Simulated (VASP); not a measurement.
# ScF3: NMR shieldings, part 2 of 3

Wanted: the shieldings and field gradients at the nuclei of ScF3. The cell has space group Pm-3m. The start is a cell from a database of measured crystal structures.

VASP 6.6.1, plane waves and PAW; the level of theory is named at each step.

So far. Step 2 (Ground state): The cell has a gap of 6.24 eV on this mesh and a pressure of -2.5 GPa, which holds the misfit of the given cell and coordinates with this functional, and any error of cutoff, mesh and data sets.

### 3. Shielding tensors

This step: chemical shifts by linear response (GIPAW), LDA; plane waves and PAW (Sc_sv, F) (VASP 6.6.1).

LCHIMAG computes the induced currents by linear response. It needs tightly converged orbitals and a cutoff well above the default; LEFG adds the field gradients at no cost.

File INCAR:

```
SYSTEM = ScF3
PREC = Accurate
ENCUT = 560
EDIFF = 1E-09
NELM = 100
ISMEAR = 0
SIGMA = 0.01
LREAL = .FALSE.
ALGO = Normal
GGA = CA
NBANDS = 22
LASPH = .TRUE.
LWAVE = .FALSE.
LCHARG = .FALSE.
KPAR = 4
LCHIMAG = .TRUE.
LEFG = .TRUE.
DQ = 0.001
ICHIBARE = 1
LNMR_SYM_RED = .TRUE.
```

File POSCAR:

```
ScF3
1.0
    4.0124500000      0.0000000000      0.0000000000
    0.0000000000      4.0124500000      0.0000000000
    0.0000000000      0.0000000000      4.0124500000
Sc F
1 3
Direct
    0.0000000000      0.0000000000      0.0000000000
    0.0000000000      0.0000000000      0.5000000000
    0.0000000000      0.5000000000      0.0000000000
    0.5000000000      0.0000000000      0.0000000000
```

File KPOINTS:

```
Automatic mesh
0
Gamma
6 6 6
0 0 0
```

PAW data sets: Sc_sv and F (LDA family, release 64).

The run is started by

```console
> mpirun -np 4 vasp_std
```

The log of the run:

```text
[banner, memory and clock lines left out]
running    4 mpi-ranks, on    1 nodes
 distrk:  each k-point on    1 cores,    4 groups
 distr:  one band on    1 cores,    1 groups

 POSCAR found type information on POSCAR ScF
 POSCAR found :  2 types and       4 ions
 LDA part: xc-table for (Slater(with rela. corr.)+CA(PZ))
 , standard interpolation
 POSCAR, INCAR and KPOINTS ok, starting setup
 FFT: planning ... GRIDC
 FFT: planning ... GRID_SOFT
 FFT: planning ... GRID
 WAVECAR not read
 entering main loop
       N       E                     dE             d eps       ncg     rms          rms(c)
DAV:   1     0.442357373963E+03    0.44236E+03   -0.16105E+04   888   0.160E+03
DAV:   2     0.622395492547E+01   -0.43613E+03   -0.41829E+03  1204   0.482E+02
DAV:   3    -0.332324759674E+02   -0.39456E+02   -0.39012E+02  1322   0.176E+02
DAV:   4    -0.340414320124E+02   -0.80896E+00   -0.80770E+00  1184   0.239E+01
DAV:   5    -0.340585693858E+02   -0.17137E-01   -0.17134E-01  1130   0.311E+00    0.163E+01
DAV:   6    -0.297113114555E+02    0.43473E+01   -0.15079E+01  1420   0.524E+01    0.727E+00
DAV:   7    -0.296482950986E+02    0.63016E-01   -0.11837E+00  1182   0.776E+00    0.427E+00
DAV:   8    -0.295957322406E+02    0.52563E-01   -0.39049E-01  1354   0.633E+00    0.105E+00
DAV:   9    -0.295826919820E+02    0.13040E-01   -0.36302E-02  1126   0.150E+00    0.336E-01
DAV:  10    -0.295819378634E+02    0.75412E-03   -0.51338E-03  1128   0.105E+00    0.178E-01
DAV:  11    -0.295816989369E+02    0.23893E-03   -0.50826E-03  1306   0.806E-01    0.970E-02
DAV:  12    -0.295816184422E+02    0.80495E-04   -0.10399E-03  1252   0.502E-01    0.441E-02
DAV:  13    -0.295815899445E+02    0.28498E-04   -0.50467E-05  1292   0.112E-01    0.213E-02
DAV:  14    -0.295815821425E+02    0.78021E-05   -0.48733E-05  1318   0.815E-02    0.426E-03
DAV:  15    -0.295815820215E+02    0.12094E-06   -0.14853E-06  1230   0.155E-02    0.121E-03
DAV:  16    -0.295815820106E+02    0.10983E-07   -0.90392E-08   992   0.225E-03    0.410E-04
DAV:  17    -0.295815820091E+02    0.15052E-08   -0.11902E-08  1282   0.937E-04    0.859E-05
DAV:  18    -0.295815820091E+02   -0.35016E-10   -0.64391E-11   536   0.169E-04
ion   1
     0.0000000     0.0000000    -0.0000000     0.0000000     0.0000000    -0.0000000
     0.0000413     0.0000000    -0.0000000     0.0000000     0.0000000    -0.0000000
     0.0000569     0.0000000    -0.0000000     0.0000000     0.0000000    -0.0000000
     0.0000784     0.0000000    -0.0000000     0.0000000     0.0000000    -0.0000000
     0.0001079     0.0000000    -0.0000000     0.0000000     0.0000000    -0.0000000

     0.0000000     0.0000000    -0.0000000     0.0000000     0.0000000    -0.0000000
     0.0000413     0.0000000    -0.0000000     0.0000000     0.0000000    -0.0000000
     0.0000569     0.0000000    -0.0000000     0.0000000     0.0000000    -0.0000000
     0.0000784     0.0000000    -0.0000000     0.0000000     0.0000000    -0.0000000
     0.0001079     0.0000000    -0.0000000     0.0000000     0.0000000    -0.0000000

ion   2
     0.0000000    -0.0000000     0.0000000    -8.1591467     0.0000000    -0.0000000
     0.0000310    -0.0000000     0.0000000    -8.1591466     0.0000000    -0.0000000
     0.0000427    -0.0000000     0.0000000    -8.1591465     0.0000000    -0.0000000
     0.0000588    -0.0000000     0.0000000    -8.1591464     0.0000000    -0.0000000
     0.0000810    -0.0000000     0.0000000    -8.1591461     0.0000000    -0.0000000

     0.0000000    -0.0000000     0.0000000   -39.6644073     0.0000000    -0.0000000
     0.0000310    -0.0000000     0.0000000   -39.6643912     0.0000000    -0.0000000
     0.0000427    -0.0000000     0.0000000   -39.6643807     0.0000000    -0.0000000
     0.0000588    -0.0000000     0.0000000   -39.6643627     0.0000000    -0.0000000
     0.0000810    -0.0000000     0.0000000   -39.6643325     0.0000000    -0.0000000

ion   3
     0.0000000    -0.0000000    -0.0000000     4.0795733     0.0000000     7.0660283
     0.0000310    -0.0000000    -0.0000000     4.0795733     0.0000000     7.0660282
     0.0000427    -0.0000000    -0.0000000     4.0795733     0.0000000     7.0660281
     0.0000588    -0.0000000    -0.0000000     4.0795732     0.0000000     7.0660280
     0.0000810    -0.0000000    -0.0000000     4.0795730     0.0000000     7.0660278

     0.0000000    -0.0000000    -0.0000000    19.8322037     0.0000000    34.3503844
     0.0000310    -0.0000000    -0.0000000    19.8321956     0.0000000    34.3503704
     0.0000427    -0.0000000    -0.0000000    19.8321903     0.0000000    34.3503613
     0.0000588    -0.0000000    -0.0000000    19.8321813     0.0000000    34.3503457
     0.0000810    -0.0000000    -0.0000000    19.8321662     0.0000000    34.3503196

ion   4
     0.0000000     0.0000000    -0.0000000     4.0795733    -0.0000000    -7.0660283
     0.0000310     0.0000000    -0.0000000     4.0795733    -0.0000000    -7.0660282
     0.0000427     0.0000000    -0.0000000     4.0795733    -0.0000000    -7.0660281
     0.0000588     0.0000000    -0.0000000     4.0795732    -0.0000000    -7.0660280
     0.0000810     0.0000000    -0.0000000     4.0795730    -0.0000000    -7.0660278

     0.0000000     0.0000000    -0.0000000    19.8322037    -0.0000000   -34.3503844
     0.0000310     0.0000000    -0.0000000    19.8321956    -0.0000000   -34.3503704
     0.0000427     0.0000000    -0.0000000    19.8321903    -0.0000000   -34.3503613
     0.0000588     0.0000000    -0.0000000    19.8321813    -0.0000000   -34.3503457
     0.0000810     0.0000000    -0.0000000    19.8321662    -0.0000000   -34.3503196

   1 F= -.29581582E+02 E0= -.29581582E+02  d E =-.117998-106
DAV:   1    -0.501031198870E+03   -0.50103E+03    0.00000E+00     0   0.000E+00
DAV:   2    -0.501031198870E+03    0.00000E+00    0.00000E+00     0   0.000E+00
BDIR= 1  IDIR= 2  IQ= -1
DAV:   1    -0.100202502831E+04   -0.10020E+04   -0.28004E-02  1128   0.263E+00
DAV:   2    -0.100202520278E+04   -0.17447E-03   -0.17447E-03  1064   0.294E-01
DAV:   3    -0.100202520667E+04   -0.38919E-05   -0.38919E-05  1128   0.382E-02
DAV:   4    -0.100202520674E+04   -0.75035E-07   -0.75081E-07  1172   0.457E-03
DAV:   5    -0.100202520675E+04   -0.76193E-09   -0.70757E-09   916   0.514E-04
       N       E                     dE             d eps       ncg     rms
RMM:   1    -0.106995038014E+03   -0.10700E+03   -0.16679E+04  1101   0.250E+03
RMM:   2    -0.127594065581E+03   -0.20599E+02   -0.52777E+01  1573   0.374E+01
RMM:   3    -0.128445970399E+03   -0.85190E+00   -0.30347E+00  1659   0.804E+00
RMM:   4    -0.128499144543E+03   -0.53174E-01   -0.16689E-01  1726   0.147E+00
[...]
RMM:   2    -0.117236136196E+03   -0.16658E+02   -0.41193E+01  1665   0.370E+01
RMM:   3    -0.117944994466E+03   -0.70886E+00   -0.30454E+00  1704   0.788E+00
RMM:   4    -0.118000631925E+03   -0.55637E-01   -0.15486E-01  1769   0.151E+00
RMM:   5    -0.118004398958E+03   -0.37670E-02   -0.94617E-03  1804   0.327E-01
RMM:   6    -0.118004541696E+03   -0.14274E-03   -0.35783E-04  1809   0.665E-02
RMM:   7    -0.118004549969E+03   -0.82729E-05   -0.40191E-05  1761   0.162E-02
RMM:   8    -0.118004550510E+03   -0.54129E-06   -0.20297E-06  1583   0.338E-03
RMM:   9    -0.118004550564E+03   -0.54166E-07   -0.19736E-07  1302   0.932E-04
RMM:  10    -0.118004550568E+03   -0.37902E-08   -0.16389E-08   970   0.242E-04
RMM:  11    -0.118004550568E+03   -0.35864E-09   -0.13282E-09   758   0.988E-05
BDIR= 3  IDIR= 1  IQ=  0
DAV:   1    -0.100206244946E+04   -0.10021E+04   -0.50653E-11   440   0.158E-04
DAV:   2    -0.100206244946E+04    0.21600E-10   -0.13705E-11   440   0.435E-05
       N       E                     dE             d eps       ncg     rms
RMM:   1    -0.100576542328E+03   -0.10058E+03   -0.16162E+04  1106   0.244E+03
RMM:   2    -0.117234514675E+03   -0.16658E+02   -0.41158E+01  1640   0.369E+01
RMM:   3    -0.117941610353E+03   -0.70710E+00   -0.30304E+00  1685   0.787E+00
RMM:   4    -0.117996974903E+03   -0.55365E-01   -0.15591E-01  1734   0.150E+00
RMM:   5    -0.118000737393E+03   -0.37625E-02   -0.92726E-03  1751   0.323E-01
RMM:   6    -0.118000875108E+03   -0.13771E-03   -0.35001E-04  1766   0.660E-02
RMM:   7    -0.118000883648E+03   -0.85402E-05   -0.42323E-05  1688   0.160E-02
RMM:   8    -0.118000884225E+03   -0.57746E-06   -0.19314E-06  1503   0.326E-03
RMM:   9    -0.118000884278E+03   -0.52555E-07   -0.19203E-07  1263   0.906E-04
RMM:  10    -0.118000884282E+03   -0.40473E-08   -0.16141E-08   895   0.228E-04
RMM:  11    -0.118000884282E+03   -0.34719E-09   -0.12880E-09   694   0.952E-05
BDIR= 3  IDIR= 1  IQ=  1
DAV:   1    -0.100208835237E+04   -0.10021E+04   -0.27838E-02  1160   0.263E+00
DAV:   2    -0.100208852937E+04   -0.17701E-03   -0.17701E-03  1076   0.313E-01
DAV:   3    -0.100208853246E+04   -0.30921E-05   -0.30921E-05  1136   0.345E-02
DAV:   4    -0.100208853250E+04   -0.37334E-07   -0.37354E-07  1184   0.461E-03
DAV:   5    -0.100208853250E+04   -0.73737E-09   -0.72708E-09   914   0.547E-04
       N       E                     dE             d eps       ncg     rms
RMM:   1    -0.100574328914E+03   -0.10057E+03   -0.16161E+04  1107   0.244E+03
RMM:   2    -0.117231120737E+03   -0.16657E+02   -0.41162E+01  1668   0.370E+01
RMM:   3    -0.117937821106E+03   -0.70670E+00   -0.30283E+00  1701   0.788E+00
RMM:   4    -0.117992987897E+03   -0.55167E-01   -0.15592E-01  1773   0.151E+00
RMM:   5    -0.117996749065E+03   -0.37612E-02   -0.92666E-03  1794   0.324E-01
RMM:   6    -0.117996881876E+03   -0.13281E-03   -0.33187E-04  1807   0.643E-02
RMM:   7    -0.117996890099E+03   -0.82224E-05   -0.38854E-05  1751   0.157E-02
RMM:   8    -0.117996890680E+03   -0.58176E-06   -0.21864E-06  1574   0.372E-03
RMM:   9    -0.117996890737E+03   -0.56805E-07   -0.22093E-07  1311   0.106E-03
RMM:  10    -0.117996890741E+03   -0.42156E-08   -0.16755E-08   970   0.240E-04
RMM:  11    -0.117996890742E+03   -0.35125E-09   -0.13265E-09   766   0.974E-05
BDIR= 3  IDIR= 2  IQ= -1
DAV:   1    -0.100202502831E+04   -0.10020E+04   -0.28004E-02  1128   0.263E+00
DAV:   2    -0.100202520278E+04   -0.17447E-03   -0.17447E-03  1064   0.294E-01
DAV:   3    -0.100202520667E+04   -0.38920E-05   -0.38919E-05  1128   0.382E-02
DAV:   4    -0.100202520674E+04   -0.74991E-07   -0.75081E-07  1172   0.457E-03
DAV:   5    -0.100202520675E+04   -0.74385E-09   -0.70745E-09   916   0.514E-04
       N       E                     dE             d eps       ncg     rms
RMM:   1    -0.926484955873E+02   -0.92648E+02   -0.15664E+04  1093   0.239E+03
RMM:   2    -0.107413621420E+03   -0.14765E+02   -0.32143E+01  1612   0.368E+01
RMM:   3    -0.107904203153E+03   -0.49058E+00   -0.28945E+00  1678   0.787E+00
RMM:   4    -0.107962784159E+03   -0.58581E-01   -0.19359E-01  1777   0.175E+00
RMM:   5    -0.107966583987E+03   -0.37998E-02   -0.78631E-03  1802   0.382E-01
RMM:   6    -0.107966745963E+03   -0.16198E-03   -0.51941E-04  1823   0.806E-02
RMM:   7    -0.107966755183E+03   -0.92198E-05   -0.41725E-05  1768   0.201E-02
RMM:   8    -0.107966755999E+03   -0.81648E-06   -0.39265E-06  1632   0.457E-03
RMM:   9    -0.107966756077E+03   -0.77711E-07   -0.32841E-07  1386   0.125E-03
RMM:  10    -0.107966756085E+03   -0.76773E-08   -0.38281E-08  1076   0.345E-04
RMM:  11    -0.107966756085E+03   -0.86750E-09   -0.46707E-09   815   0.125E-04
BDIR= 3  IDIR= 2  IQ=  0
DAV:   1    -0.100206244946E+04   -0.10021E+04   -0.50686E-11   440   0.158E-04
DAV:   2    -0.100206244946E+04   -0.86402E-11   -0.12163E-11   440   0.435E-05
       N       E                     dE             d eps       ncg     rms
RMM:   1    -0.926538775548E+02   -0.92654E+02   -0.15663E+04  1092   0.239E+03
RMM:   2    -0.107422616490E+03   -0.14769E+02   -0.32124E+01  1585   0.367E+01
RMM:   3    -0.107911612155E+03   -0.48900E+00   -0.28810E+00  1646   0.785E+00
RMM:   4    -0.107969910626E+03   -0.58298E-01   -0.19279E-01  1730   0.174E+00
RMM:   5    -0.107973688279E+03   -0.37777E-02   -0.74884E-03  1749   0.369E-01
RMM:   6    -0.107973839612E+03   -0.15133E-03   -0.48309E-04  1785   0.770E-02
RMM:   7    -0.107973848187E+03   -0.85754E-05   -0.36151E-05  1662   0.184E-02
RMM:   8    -0.107973848971E+03   -0.78406E-06   -0.34942E-06  1524   0.429E-03
RMM:   9    -0.107973849044E+03   -0.72987E-07   -0.33037E-07  1315   0.120E-03
RMM:  10    -0.107973849052E+03   -0.73182E-08   -0.34863E-08   972   0.298E-04
RMM:  11    -0.107973849053E+03   -0.82098E-09   -0.44981E-09   728   0.117E-04
BDIR= 3  IDIR= 2  IQ=  1
DAV:   1    -0.100209950296E+04   -0.10021E+04   -0.27994E-02  1128   0.263E+00
DAV:   2    -0.100209967806E+04   -0.17511E-03   -0.17511E-03  1064   0.296E-01
DAV:   3    -0.100209968193E+04   -0.38660E-05   -0.38662E-05  1128   0.399E-02
DAV:   4    -0.100209968201E+04   -0.76745E-07   -0.76675E-07  1172   0.479E-03
DAV:   5    -0.100209968201E+04   -0.75875E-09   -0.76388E-09   948   0.582E-04
       N       E                     dE             d eps       ncg     rms
RMM:   1    -0.926585298357E+02   -0.92659E+02   -0.15662E+04  1092   0.239E+03
RMM:   2    -0.107429428219E+03   -0.14771E+02   -0.32141E+01  1608   0.368E+01
RMM:   3    -0.107918501185E+03   -0.48907E+00   -0.28848E+00  1671   0.787E+00
RMM:   4    -0.107976654123E+03   -0.58153E-01   -0.19252E-01  1777   0.175E+00
RMM:   5    -0.107980424749E+03   -0.37706E-02   -0.78443E-03  1803   0.380E-01
RMM:   6    -0.107980579350E+03   -0.15460E-03   -0.48556E-04  1817   0.775E-02
RMM:   7    -0.107980588183E+03   -0.88330E-05   -0.39521E-05  1767   0.195E-02
RMM:   8    -0.107980588918E+03   -0.73430E-06   -0.35046E-06  1612   0.434E-03
RMM:   9    -0.107980588991E+03   -0.73650E-07   -0.31369E-07  1380   0.115E-03
RMM:  10    -0.107980588999E+03   -0.74111E-08   -0.36268E-08  1063   0.326E-04
RMM:  11    -0.107980589000E+03   -0.84589E-09   -0.45676E-09   810   0.123E-04
       N       E                     dE             d eps       ncg     rms
RLQ:   1    -0.333863610078E+01   -0.33386E+01   -0.41092E+02   894   0.359E+02
RLQ:   2    -0.498915544241E+01   -0.16505E+01   -0.20417E+00  1570   0.615E+00
RLQ:   3    -0.505040114325E+01   -0.61246E-01   -0.18985E-01  1543   0.165E+00
RLQ:   4    -0.505438939274E+01   -0.39882E-02   -0.59354E-03  1504   0.263E-01
RLQ:   5    -0.505456314247E+01   -0.17375E-03   -0.74432E-04  1585   0.790E-02
RLQ:   6    -0.505458079191E+01   -0.17649E-04   -0.38471E-05  1411   0.160E-02
RLQ:   7    -0.505458208144E+01   -0.12895E-05   -0.66894E-06  1356   0.500E-03
RLQ:   8    -0.505458225239E+01   -0.17095E-06   -0.63016E-07  1028   0.124E-03
RLQ:   9    -0.505458227228E+01   -0.19889E-07   -0.91996E-08   843   0.434E-04
RLQ:  10    -0.505458227607E+01   -0.37929E-08   -0.17831E-08   664   0.173E-04
RLQ:  11    -0.505458227665E+01   -0.57581E-09   -0.24331E-09   544   0.926E-05
```

The job ended after 1.7 min (4 MPI ranks of Intel Xeon Platinum 8488C (Sapphire Rapids), shared host; peak memory 1.2 GiB).

(Part 2 of 3 ends here.)

[Lines on the potential files, build, host, timing and source positions are cut from VASP's logs without a mark.]

[Logs are printed without paths, hosts, clocks, repeated set-up lines and the standing remarks that a program may print on its own settings, such as how far it seeks lower states.]

[Hosts, paths, dates, database ids (printed as entryN), source tags and the programs' standing remarks are cut or masked in the printed files.]
